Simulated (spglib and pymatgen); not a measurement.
Space group Pnma (No. 62); a = 18.6481 Å, b = 4.7167 Å, c = 7.4820 Å, α = β = γ = 90.00°

| atom | site | symmetry | x | y | z |
|---|---|---|---|---|---|
| La | 4c | .m. | 0.3585 | 0.2500 | 0.0209 |
| In | 4c | .m. | 0.1895 | 0.2500 | 0.2308 |
| In | 4c | .m. | 0.1841 | 0.2500 | 0.8238 |
| In | 4c | .m. | 0.0352 | 0.2500 | 0.3556 |
| In | 4c | .m. | 0.4337 | 0.2500 | 0.4809 |
| Au | 4c | .m. | 0.0365 | 0.2500 | 0.7435 |
| Au | 4c | .m. | 0.2166 | 0.7500 | 0.0311 |

**Question.** Do the factor-group analysis of the Γ-point phonons.

**Answer.** Point group mmm, 28 atoms in the primitive cell, 84 modes. Γ = 14Ag + 7B1g + 14B2g + 7B3g + 7Au + 14B1u + 7B2u + 14B3u. Acoustic: B1u + B2u + B3u. IR active: 13B1u + 6B2u + 13B3u. Raman active: 14Ag + 7B1g + 14B2g + 7B3g. Silent: 7Au. (Labels as in phonopy's character tables, standard setting.)

**Question.** State what symmetry allows for the dielectric, piezoelectric and elastic tensors.

**Answer.** 
| Quantity | Result |
|---|---|
| Point group | mmm |
| Centre of inversion | yes |
| Chiral (Sohncke) group | no |
| Spontaneous polarisation | forbidden |
| Dielectric tensor | 3 independent; non-zero ε11, ε22, ε33 |
| Piezoelectric tensor | all zero |
| Elastic tensor | 9 independent; non-zero C11, C12, C13, C22, C23, C33, C44, C55, C66 |

(Cartesian frame: a along x, b in the xy plane; Voigt indices.)

Structure: Materials Project mp-21523, relaxed with DFT. Worked out with spglib and pymatgen to 0.01 Å.
